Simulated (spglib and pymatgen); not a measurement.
Space group Pm-3m (No. 221); a = 4.8048 Å, b = 4.8048 Å, c = 4.8048 Å, α = 90.00°, β = 90.00°, γ = 90.00°

| atom | site | symmetry | x | y | z |
|---|---|---|---|---|---|
| Tm | 3c | 4/mm.m | 0.0000 | 0.5000 | 0.5000 |
| Pb | 1a | m-3m | 0.0000 | 0.0000 | 0.0000 |
| C | 1b | m-3m | 0.5000 | 0.5000 | 0.5000 |

In a 2×2×2 supercell of the conventional cell, repeated periodically, the Tm atom at (0.0000, 0.5000, 0.5000) of the first cell is removed; no atom relaxes.

### Question
Give the symmetry of the changed crystal and its independent sites.

### Answer
Tetragonal, point group 4/mmm (order 16, from 48), Pearson symbol tP39. (No energy is implied.) Sites in one of the equivalent settings:

Space group P4/mmm (No. 123); a = 9.6097 Å, b = 9.6097 Å, c = 9.6097 Å, α = 90.00°, β = 90.00°, γ = 90.00°

```json
[
 {"atom": "Tm", "site": "8s", "symmetry": ".m.", "x": "0.0000", "y": "0.2500", "z": "0.2500"},
 {"atom": "Tm", "site": "8t", "symmetry": ".m.", "x": "0.2500", "y": "0.5000", "z": "0.2500"},
 {"atom": "Tm", "site": "2f", "symmetry": "mmm.", "x": "0.0000", "y": "0.5000", "z": "0.0000"},
 {"atom": "Tm", "site": "1c", "symmetry": "4/mmm", "x": "0.5000", "y": "0.5000", "z": "0.0000"},
 {"atom": "Tm", "site": "1b", "symmetry": "4/mmm", "x": "0.0000", "y": "0.0000", "z": "0.5000"},
 {"atom": "Tm", "site": "2e", "symmetry": "mmm.", "x": "0.0000", "y": "0.5000", "z": "0.5000"},
 {"atom": "Tm", "site": "1d", "symmetry": "4/mmm", "x": "0.5000", "y": "0.5000", "z": "0.5000"},
 {"atom": "Pb", "site": "4j", "symmetry": "m.2m", "x": "0.2500", "y": "0.2500", "z": "0.0000"},
 {"atom": "Pb", "site": "4k", "symmetry": "m.2m", "x": "0.2500", "y": "0.2500", "z": "0.5000"},
 {"atom": "C", "site": "2g", "symmetry": "4mm", "x": "0.0000", "y": "0.0000", "z": "0.2500"},
 {"atom": "C", "site": "4i", "symmetry": "2mm.", "x": "0.0000", "y": "0.5000", "z": "0.2500"},
 {"atom": "C", "site": "2h", "symmetry": "4mm", "x": "0.5000", "y": "0.5000", "z": "0.2500"}
]
```

Coordinates from mp-22542 of the Materials Project (computed, not measured). Analysis: spglib and pymatgen, 0.01 Å.
